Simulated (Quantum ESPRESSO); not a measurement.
Output of a Quantum ESPRESSO run (abridged):

```
     file Sc.pz-spn-kjpaw_psl.1.0.0.UPF: wavefunction(s)  3S 3P 3D renormalized
     file Au.pz-n-kjpaw_psl.1.0.0.UPF: wavefunction(s)  5D renormalized
     G-vector sticks info
     --------------------
     sticks:   dense  smooth     PW     G-vecs:    dense   smooth      PW
     Sum        3091    1377    443                69199    20527    3775

     bravais-lattice index     =            0
     lattice parameter (alat)  =       9.5501  a.u.
     unit-cell volume          =     372.0036 (a.u.)^3
     number of atoms/cell      =            3
     number of atomic types    =            2
     number of electrons       =        33.00
     number of Kohn-Sham states=           21
     kinetic-energy cutoff     =      55.0000  Ry
     charge density cutoff     =     495.0000  Ry
     scf convergence threshold =      1.0E-10
     mixing beta               =       0.7000
     number of iterations used =            8  plain     mixing
     Exchange-correlation= SLA  PZ   NOGX NOGC
                           (   1   1   0   0   0   0   0)

     crystal axes: (cart. coord. in units of alat)
               a(1) = (  -0.350655   0.350655   0.868379 )
               a(2) = (   0.350655  -0.350655   0.868379 )
               a(3) = (   0.350655   0.350655  -0.868379 )

     reciprocal axes: (cart. coord. in units 2 pi/alat)
               b(1) = (  0.000000  1.425904  0.575785 )
               b(2) = (  1.425904  0.000000  0.575785 )
               b(3) = (  1.425904  1.425904  0.000000 )

     ./Sc.pz-spn-kjpaw_psl.1.0.0.UPF
     Pseudo is Projector augmented-wave + core cor, Zval = 11.0
     Shape of augmentation charge: PSQ
     Using radial grid of 1173 points,  6 beta functions with:
     Q(r) pseudized with 0 coefficients

     ./Au.pz-n-kjpaw_psl.1.0.0.UPF
     Pseudo is Projector augmented-wave + core cor, Zval = 11.0
     Shape of augmentation charge: PSQ
     Using radial grid of 1279 points,  6 beta functions with:
     Q(r) pseudized with 0 coefficients

     atomic species   valence    mass     pseudopotential
     Sc               11.00    44.95590     Sc( 1.00)
     Au               11.00   196.96660     Au( 1.00)

     No symmetry found

   Cartesian axes

     site n.     atom                  positions (alat units)
         1        Sc     tau(   1) = (   0.0024602   0.0014005   0.0014398  )
         2        Au     tau(   2) = (   0.0009573  -0.0015906   1.1459965  )
         3        Au     tau(   3) = (  -0.0034171   0.0001897   0.5893212  )

     number of k points=   455  Fermi-Dirac smearing, width (Ry)=  0.0073

     Number of k-points >= 100: set verbosity='high' to print them.

     Dense  grid:    69199 G-vectors     FFT dimensions: (  72,  72,  72)

     Smooth grid:    20527 G-vectors     FFT dimensions: (  45,  45,  45)

     Initial potential from superposition of free atoms

     starting charge      32.9977, renormalised to      33.0000

     Self-consistent Calculation

     iteration #  1     ecut=    55.00 Ry     beta= 0.70
     Davidson diagonalization with overlap
     ethr =  1.00E-02,  avg # of iterations =  1.9

     total energy              =   -1661.92660417 Ry
     estimated scf accuracy    <       0.36196705 Ry

     iteration #  2     ecut=    55.00 Ry     beta= 0.70
     Davidson diagonalization with overlap
     ethr =  1.10E-03,  avg # of iterations =  6.9

     total energy              =   -1662.05920323 Ry
     estimated scf accuracy    <       0.65339497 Ry

     iteration #  3     ecut=    55.00 Ry     beta= 0.70
     Davidson diagonalization with overlap
     ethr =  1.10E-03,  avg # of iterations =  3.2

     total energy              =   -1662.13061213 Ry
     estimated scf accuracy    <       0.02741109 Ry

   [... 11 blocks of this kind left out ...]

     iteration # 15     ecut=    55.00 Ry     beta= 0.70
     Davidson diagonalization with overlap
     c_bands:  1 eigenvalues not converged
     ethr =  1.35E-12,  avg # of iterations =  6.2

     total energy              =   -1662.16173662 Ry
     estimated scf accuracy    <          3.2E-10 Ry

     iteration # 16     ecut=    55.00 Ry     beta= 0.70
     Davidson diagonalization with overlap
     ethr =  9.70E-13,  avg # of iterations =  3.3

     End of self-consistent calculation

     Number of k-points >= 100: set verbosity='high' to print the bands.

     the Fermi energy is    13.9313 ev

!    total energy              =   -1662.16173662 Ry
     estimated scf accuracy    <          3.3E-11 Ry
     smearing contrib. (-TS)   =      -0.00221248 Ry
     internal energy E=F+TS    =   -1662.15952414 Ry

     The total energy is F=E-TS. E is the sum of the following terms:
     one-electron contribution =      -4.89224459 Ry
     hartree contribution      =      34.18251560 Ry
     xc contribution           =     -80.62985412 Ry
     ewald contribution        =    -209.80125417 Ry
     one-center paw contrib.   =   -1401.01868685 Ry

     convergence has been achieved in  16 iterations

     Forces acting on atoms (cartesian axes, Ry/au):

     atom    1 type  1   force =    -0.00358448   -0.00208353   -0.00231938
     atom    2 type  2   force =    -0.00019315    0.00188528    0.01220563
     atom    3 type  2   force =     0.00377763    0.00019824   -0.00988625

     Total force =     0.016947     Total SCF correction =     0.000005

          total   stress  (Ry/bohr**3)                   (kbar)     P=      -77.38
  -0.00051304   0.00000031  -0.00000174          -75.47        0.05       -0.26
   0.00000031  -0.00051242   0.00000109            0.05      -75.38        0.16
  -0.00000174   0.00000109  -0.00055260           -0.26        0.16      -81.29

   JOB DONE.
```

Task: Reconstruct the input of this run.

Result: Other spellings and defaults could give the same log, and not every line can be read from it. The input that was run (DFT, LDA (PZ), plane waves, PSlibrary PAW (LDA) pseudopotentials):

```fortran
&control
  calculation = 'scf'
  prefix = 'scf'
  outdir = './work'
  pseudo_dir = './'
  tprnfor = .true.
  tstress = .true.
/
&system
  ibrav = 0
  nat = 3
  ntyp = 2
  ecutwfc = 55
  ecutrho = 495
  occupations = 'smearing'
  smearing = 'fd'
  degauss = 0.0073499
/
&electrons
  conv_thr = 1.0d-10
/
ATOMIC_SPECIES
Sc    44.9559  Sc.pz-spn-kjpaw_psl.1.0.0.UPF
Au   196.9666  Au.pz-n-kjpaw_psl.1.0.0.UPF
CELL_PARAMETERS angstrom
  -1.772095000     1.772095000     4.388505000
   1.772095000    -1.772095000     4.388505000
   1.772095000     1.772095000    -4.388505000
ATOMIC_POSITIONS crystal
Sc    0.002826000    0.004337000    0.005505000
Au    0.657580000    0.661213000   -0.000903000
Au    0.339593000    0.334450000   -0.004602000
K_POINTS automatic
6 6 7  0 0 0
```

The starting cell comes from a database of computed structures (which also holds hypothetical and non-ambient phases and stackings), without a prior relaxation at this level. Its atoms were displaced at random from the sites of space group no. 139. Spin-orbit coupling is off. With a pressure of about -8 GPa the cell is away from its equilibrium volume at this level.
